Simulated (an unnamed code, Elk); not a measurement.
**Bonding as seen by X-rays: Zn5Co**

The structure of Zn5Co used here is made up (a known structure type with other elements) and was relaxed beforehand with PBEsol. The aim is the Fourier transform of its all-electron density, F(hkl), set beside the sum over free spherical atoms that refinements use.

Calculated with Elk 11.2.3 (patched build); DFT, PBE, all-electron APW+lo, Dirac cores, scalar-relativistic bands, static density, no spin.

This account leaves out most program logs.

The structure was built from a prototype and need not be the compound's stable phase.

## (1) Set-up

The structure is monoclinic, space group Cm (No. 8). The conventional cell has a = 9.649 Å, b = 2.670 Å, c = 6.229 Å, α = 90.00°, β = 105.10°, γ = 90.00°. Zn has 10 Zn at 2.53 to 2.77 Å and 2 Co at 2.62 Å nearest. Nearest to Zn lie 1 Co at 2.56 Å and 11 Zn at 2.58 to 2.70 Å. Nearest to Zn lie 2 Co at 2.51 Å and 9 Zn at 2.58 to 2.77 Å. Nearest to Zn lie 9 Zn at 2.53 to 2.67 Å and 3 Co at 2.54 to 2.70 Å. Zn has 2 Co at 2.52 Å and 9 Zn at 2.53 to 2.72 Å nearest. Nearest to Co lie 10 Zn at 2.51 to 2.70 Å and 2 Co at 2.67 Å. Farther neighbours are not listed.

## (2) Ground state and structure factors

An all-electron density is needed, since X-rays see the cores too. Task 0 finds the density and task 195 Fourier-transforms it; tshift is off so that phases refer to the origin typed.

File elk.in:

```
tasks
  0
  195

xctype
  20

spinpol
  .false.

rgkmax
  7.0

gmaxvr
  14.0

lmaxo
  7

lmaxapw
  8

swidth
  0.002

tshift
  .false.

ramdisk
  .false.

hmaxvr
  5.5

maxscl
  120

epspot
  1e-06

sppath
  './'

avec
  9.11665838567 -2.52247731418 0.08015279988
  9.11665838567 2.52247731418 0.08015279988
  -3.16635420417 -0.00000000000 11.33746247362

atoms
  2
  'Zn.in'
  5
  0.7255425428 0.7255425428 0.9499674948   0.000000 0.000000 0.000000
  0.3376031625 0.3376031625 0.6622665850   0.000000 0.000000 0.000000
  0.0503213825 0.0503213825 0.5900272622   0.000000 0.000000 0.000000
  0.6765179376 0.6765179376 0.3293458168   0.000000 0.000000 0.000000
  0.9958308013 0.9958308013 0.0194297303   0.000000 0.000000 0.000000
  'Co.in'
  1
  0.3904841733 0.3904841733 0.2808631109   0.000000 0.000000 0.000000

ngridk
  9 9 4
```

Launch:

```
> OMP_NUM_THREADS=4 elk
```

Wall time 7.9 min (4 threads of Arm Neoverse N1, shared host); peak memory 0.22 GiB.

SFACRHO.OUT:

```text

h k l indices transformed by vhmat matrix:
   1.000000000       0.000000000       0.000000000    
   0.000000000       1.000000000       0.000000000    
   0.000000000       0.000000000       1.000000000    

      h      k      l  multipl.   |H|            Re(F)            Im(F)           |F|

      0      0      0      1   0.0000000       177.00000     -0.41948663E-17   177.00000    
      0      0      1      1  0.55286070      -2.1688344       5.3126754       5.7383240    
      0      0     -1      1  0.55286070      -2.1688344      -5.3126754       5.7383240    
     -1     -1      0      1  0.71381921     -0.83465031       3.6977166       3.7907452    
      1      1      0      1  0.71381921     -0.83465031      -3.6977166       3.7907452    
     -1     -1      1      1  0.78075303       2.0996436      0.50177948       2.1587696    
      1      1     -1      1  0.78075303       2.0996436     -0.50177948       2.1587696    
      1      1      1      1   1.0103516      -7.5917410     -0.20816606E-01   7.5917696    
     -1     -1     -1      1   1.0103516      -7.5917410      0.20816606E-01   7.5917696    
      0      0      2      1   1.1057214       9.9609278       7.0221984       12.187344    
      0      0     -2      1   1.1057214       9.9609278      -7.0221984       12.187344    
      1      1     -2      1   1.1493140       3.0724685      -8.9036122       9.4188307    
     -1     -1      2      1   1.1493140       3.0724685       8.9036122       9.4188307    
     -1      0      0      2   1.2955708       3.6554336       4.6058486       5.8801392    
      1      0      0      2   1.2955708       3.6554336      -4.6058486       5.8801392    
      1      0     -1      2   1.3716231      -4.0617435      -9.6668564       10.485508    
     -1      0      1      2   1.3716231      -4.0617435       9.6668564       10.485508    
      2      2     -1      1   1.3901695      -2.3605490      -12.701538       12.919027
```

Elk indexes on the primitive cell of elk.in and gives |H| = 4π sin θ/λ in inverse bohr. Below, one row stands for each form hkl of the conventional cell (m members, Friedel mates merged), F is for one primitive cell and the density is static (no thermal factor). Free-atom factors are Waasmaier and Kirfel's, and R is Σm||F|−|F'||/Σm|F|.

```csv
hkl,m,sin θ/λ (Å⁻¹),"abs F, DFT",neutral atoms,diff.,abs of complex diff.
001,2,0.083,5.738,5.431,+0.307,0.313
200,2,0.107,3.791,3.455,+0.336,0.371
2 0 -1,2,0.117,2.159,2.516,-0.357,0.366
201,2,0.152,7.592,7.895,-0.303,0.328
002,2,0.166,12.187,12.494,-0.306,0.310
2 0 -2,2,0.173,9.419,9.654,-0.235,0.272
110,4,0.195,5.880,6.105,-0.225,0.231
1 1 -1,4,0.206,10.486,10.702,-0.216,0.230
4 0 -1,2,0.209,12.919,13.126,-0.207,0.214
400,2,0.215,11.626,11.774,-0.148,0.172
111,4,0.217,64.382,64.825,-0.444,0.458
202,2,0.220,76.215,76.815,-0.600,0.607
4 0 -2,2,0.235,131.040,132.249,-1.209,1.209
2 0 -3,2,0.244,19.731,19.941,-0.210,0.217
3 1 -1,4,0.247,6.263,6.262,+0.000,0.073
1 1 -2,4,0.247,114.771,115.898,-1.127,1.128
310,4,0.247,115.215,116.335,-1.120,1.121
003,2,0.249,105.265,106.315,-1.050,1.050
401,2,0.250,107.345,108.399,-1.054,1.055
112,4,0.265,6.809,6.840,-0.031,0.095
3 1 -2,4,0.273,5.664,5.670,-0.007,0.070
311,4,0.274,6.141,6.121,+0.019,0.067
```

## (3) The highest occupied states alone

An energy window below the Fermi level keeps the highest occupied states, to see at which angles they scatter; shallow core shells can lie inside it and anion s states outside. No new self-consistency is needed.

elk.in: that of step 2 with these lines changed.

```diff
@@ -1,3 +1,2 @@
 tasks
-  0
   195
@@ -40,2 +39,5 @@
 
+wsfac
+  -0.271500 0.579740
+
 sppath
```

Launch:

```
> OMP_NUM_THREADS=4 elk
```

Run time: 25 s. Hardware: 4 threads; peak memory 0.19 GiB; 59 s of CPU time.

States within 15 eV below the Fermi level hold 69.00 electrons; any levels below the window count with the cores. Their amplitudes can exceed the total, where window and core parts have opposite phase:

```csv
hkl,sin θ/λ (Å⁻¹),"abs F, window","abs F, all"
001,0.083,0.611,5.738
200,0.107,0.684,3.791
2 0 -1,0.117,2.429,2.159
201,0.152,4.181,7.592
002,0.166,5.688,12.187
2 0 -2,0.173,4.623,9.419
110,0.195,3.498,5.880
1 1 -1,0.206,4.767,10.486
4 0 -1,0.209,5.558,12.919
400,0.215,4.830,11.626
```

## (4) Another functional

The difference from free atoms is small, so it is set against the change that LDA (Perdew-Wang) makes.

elk.in: that of step 3 with these lines changed.

```diff
@@ -1,2 +1,3 @@
 tasks
+  0
   195
@@ -4,3 +5,3 @@
 xctype
-  20
+  3
 
@@ -39,5 +40,2 @@
 
-wsfac
-  -0.271500 0.579740
-
 sppath
```

Launch:

```
> OMP_NUM_THREADS=4 elk
```

Run time: 5.2 min. Hardware: 4 threads; peak memory 0.19 GiB.

Against the first run R = 0.07 %; the largest change is -0.106 at 020.

## (5) Basis size

A smaller basis shows how fast F responds to it; the change is likely larger than the basis error of the first run, but doesn't show convergence.

elk.in: that of step 4 with these lines changed.

```diff
@@ -5,3 +5,3 @@
 xctype
-  3
+  20
 
@@ -11,3 +11,3 @@
 rgkmax
-  7.0
+  5.5
```

Launch:

```
> OMP_NUM_THREADS=4 elk
```

It took 6.4 min on 4 threads; peak memory 0.22 GiB; 24 min of CPU time.

Against the first run R = 0.06 %; the largest change is +0.140 at 020.

## (6) Settings against the effect

```csv
run,R against the first run (%),"R against neutral atoms, low angle (%)",wall time
"PBE, rgkmax 7",0.00,1.07,7.9 min
LDA (Perdew-Wang),0.07,1.09,5.2 min
rgkmax 5.5,0.06,1.07,6.4 min
```

## (7) Outcome

* R against neutral atoms, sin θ/λ < 0.3 Å⁻¹: 1.07 %
* R against neutral atoms, 0.3 to 0.57 Å⁻¹: 0.24 %

In words: Independent neutral atoms miss the calculated amplitudes by R = 1.07 % below 0.3 Å⁻¹ and 0.24 % from there to 0.57 Å⁻¹; by shells, 8.56 % below 0.15 Å⁻¹ (3 forms), 0.99 % 0.15 to 0.3 (21 forms), 0.37 % 0.3 to 0.45 (56 forms), 0.10 % above 0.45 (69 forms). Bonding, aspherical density and the tables' own atoms all enter these figures, and the runs don't part them. The largest change of an amplitude is -1.21 electrons, at 4 0 -2. R counts amplitudes alone; phases shift too. The window's part falls from 69.0 electrons at the origin to at most 15.17 between 0.45 and 0.57 Å⁻¹, where compact states inside the window still scatter. Below 0.3 Å⁻¹ the changes that finished (LDA (Perdew-Wang) and rgkmax 5.5) move F by R = 0.03 % at most, against the 1.07 % that separates it from free atoms. The k-mesh has no finished test. These runs have no spin, though d or f shells may be open. Part of the difference isn't bonding: the tables are fits to free atoms and ions calculated by other methods than this functional. Thermal motion, anomalous dispersion and extinction are left out.

[Logs are printed without paths, hosts, clocks, repeated set-up lines and the standing remarks that a program may print on its own settings, such as how far it seeks lower states.]

[Hosts, paths, dates, database ids (printed as entryN), source tags and the programs' standing remarks are cut or masked in the printed files.]
